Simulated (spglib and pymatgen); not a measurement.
# Cs₃AsSe₄ structure problem

Space group Pnma (No. 62); a = 10.137 Å, b = 12.054 Å, c = 10.330 Å, α = 90.00°, β = 90.00°, γ = 90.00°

```tsv
atom	site	symmetry	x	y	z
Cs	8d	1	0.4567	0.0405	0.3020
Cs	4c	.m.	0.1551	0.2500	0.5904
As	4c	.m.	0.2300	0.2500	0.0252
Se	4c	.m.	0.2046	0.2500	0.2488
Se	4c	.m.	0.0217	0.2500	0.9278
Se	8d	1	0.1582	0.5898	0.4645
```

Task: Which lines does a powder of this crystal give with Cu Kα radiation (λ = 1.54184 Å)?

Result: Simulated powder pattern, Cu Kα, λ = 1.54184 Å (kinematic, ideal powder, no thermal factors, no anomalous dispersion; the 30 strongest lines at most, above 1 %, up to 2θ = 90°):

```
2θ (°)  I/Imax (%)    hkl
------  ----------  -----
14.28           20  (111)
19.51           19  (201)
22.67           41  (022)
22.93           68  (220)
23.76           17  (031)
24.34           46  (122)
24.61           33  (202)
25.36           19  (131)
26.93           68  (013)
27.36           33  (103)
27.78           68  (301)
28.35          100  (230)
28.36           24  (113)
28.78           40  (222)
29.51           17  (132)
29.65           37  (040)
29.66           55  (231)
31.19           48  (123)
32.53           26  (312)
34.84           46  (223)
36.51           22  (401)
38.95           15  (332)
44.81           24  (314)
45.13           18  (060)
45.96           23  (053)
51.24           34  (531)
53.83           14  (361)
54.22           23  (325)
59.13           18  (354)
60.01           17  (524)
```

The structure is the DFT-relaxed one (GGA, GGA+U or r2SCAN) of Materials Project entry mp-1201774. (spglib and pymatgen; tolerance 0.01 Å.)
